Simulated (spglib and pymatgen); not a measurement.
Space group P4/mmm (No. 123); a = b = 3.9391 Å, c = 12.2564 Å, α = β = γ = 90.00°

| atom | site | symmetry | x | y | z |
|---|---|---|---|---|---|
| Rb | 1d | 4/mmm | 0.5000 | 0.5000 | 0.5000 |
| Ca | 1a | 4/mmm | 0.0000 | 0.0000 | 0.0000 |
| Fe | 4i | 2mm. | 0.0000 | 0.5000 | 0.2200 |
| As | 2g | 4mm | 0.0000 | 0.0000 | 0.3215 |
| As | 2h | 4mm | 0.5000 | 0.5000 | 0.1237 |

In the conventional cell, repeated periodically, the Fe atom at (0.0000, 0.5000, 0.2200) of the first cell is replaced by Sc; no atom relaxes.

What space group results, and how do the sites split?

Orthorhombic, point group mm2 (order 4, from 16), Pearson symbol oP10. Geometry alone; nothing is said of energy. Sites in one of the equivalent settings:

Space group Pmm2 (No. 25); a = 3.9391 Å, b = 3.9391 Å, c = 12.2564 Å, α = 90.00°, β = 90.00°, γ = 90.00°

```json
[
 {"atom": "Rb", "site": "1d", "symmetry": "mm2", "x": "0.5000", "y": "0.5000", "z": "0.5000"},
 {"atom": "Ca", "site": "1a", "symmetry": "mm2", "x": "0.0000", "y": "0.0000", "z": "0.0000"},
 {"atom": "Fe", "site": "1c", "symmetry": "mm2", "x": "0.5000", "y": "0.0000", "z": "0.7800"},
 {"atom": "Fe", "site": "1c", "symmetry": "mm2", "x": "0.5000", "y": "0.0000", "z": "0.2200"},
 {"atom": "Fe", "site": "1b", "symmetry": "mm2", "x": "0.0000", "y": "0.5000", "z": "0.7800"},
 {"atom": "Sc", "site": "1b", "symmetry": "mm2", "x": "0.0000", "y": "0.5000", "z": "0.2200"},
 {"atom": "As", "site": "1a", "symmetry": "mm2", "x": "0.0000", "y": "0.0000", "z": "0.6785"},
 {"atom": "As", "site": "1a", "symmetry": "mm2", "x": "0.0000", "y": "0.0000", "z": "0.3215"},
 {"atom": "As", "site": "1d", "symmetry": "mm2", "x": "0.5000", "y": "0.5000", "z": "0.8763"},
 {"atom": "As", "site": "1d", "symmetry": "mm2", "x": "0.5000", "y": "0.5000", "z": "0.1237"}
]
```

Coordinates from mp-1078332 of the Materials Project (computed, not measured). Worked out with spglib and pymatgen to 0.01 Å.
